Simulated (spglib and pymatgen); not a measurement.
```cif
data_Ga8Sc4
_chemical_formula_sum 'Sc4 Ga8'
_space_group_name_H-M_alt 'Imma'
_space_group_IT_number 74
_space_group_name_Hall '-I 2b 2'
_cell_length_a 4.27070
_cell_length_b 6.60953
_cell_length_c 7.44676
_cell_angle_alpha 90.000
_cell_angle_beta 90.000
_cell_angle_gamma 90.000
loop_
_atom_site_label
_atom_site_type_symbol
_atom_site_symmetry_multiplicity
_atom_site_Wyckoff_symbol
_atom_site_fract_x
_atom_site_fract_y
_atom_site_fract_z
_atom_site_occupancy
Sc1 Sc 4 e 0.00000 0.25000 0.48468 1
Ga1 Ga 8 h 0.00000 0.51516 0.16584 1
```

**Question.** List the strongest reflections for Fe Kα radiation (λ = 1.93735 Å).

**Answer.** Simulated powder pattern, Fe Kα, λ = 1.93735 Å (kinematic, ideal powder, no thermal factors, no anomalous dispersion; the 30 strongest lines at most, above 1 %, up to 2θ = 90°):

| 2θ (°) | I/Imax (%) | hkl |
|---|---|---|
| 22.60 | 1.3 | (011) |
| 30.16 | 4.1 | (002) |
| 30.31 | 9.0 | (101) |
| 34.09 | 40 | (020) |
| 44.05 | 3.6 | (112) |
| 46.15 | 48 | (022) |
| 46.26 | 100 | (121) |
| 53.66 | 85 | (103) |
| 53.95 | 43 | (200) |
| 54.58 | 3.6 | (031) |
| 63.06 | 1.3 | (202) |
| 65.12 | 29 | (123) |
| 65.38 | 14 | (220) |
| 67.97 | 1.9 | (132) |
| 71.78 | 16 | (040)+(114) |
| 73.34 | 13 | (024) |
| 73.67 | 24 | (222) |
| 79.87 | 1.1 | (141) |
| 80.33 | 2.4 | (231) |

Structure: Materials Project mp-11412, relaxed with DFT. Analysis: spglib and pymatgen, 0.01 Å.
